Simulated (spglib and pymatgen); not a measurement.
# TbCuSn in P6₃/mmc

Space group P6₃/mmc (No. 194); a = b = 4.5445 Å, c = 7.5244 Å, α = β = 90.00°, γ = 120.00°

```json
[
 {"atom": "Tb", "site": "2a", "symmetry": "-3m.", "x": "0.0000", "y": "0.0000", "z": "0.0000"},
 {"atom": "Cu", "site": "2d", "symmetry": "-6m2", "x": "0.6667", "y": "0.3333", "z": "0.2500"},
 {"atom": "Sn", "site": "2c", "symmetry": "-6m2", "x": "0.3333", "y": "0.6667", "z": "0.2500"}
]
```

Question: List all atoms of the conventional cell.

Answer: 6 atoms, in fractional coordinates:

```csv
atom,x,y,z
Tb,0.0000,0.0000,0.0000
Tb,0.0000,0.0000,0.5000
Cu,0.3333,0.6667,0.7500
Cu,0.6667,0.3333,0.2500
Sn,0.3333,0.6667,0.2500
Sn,0.6667,0.3333,0.7500
```

Coordinates from mp-1019275 of the Materials Project (computed, not measured). Analysis: spglib and pymatgen, 0.01 Å.
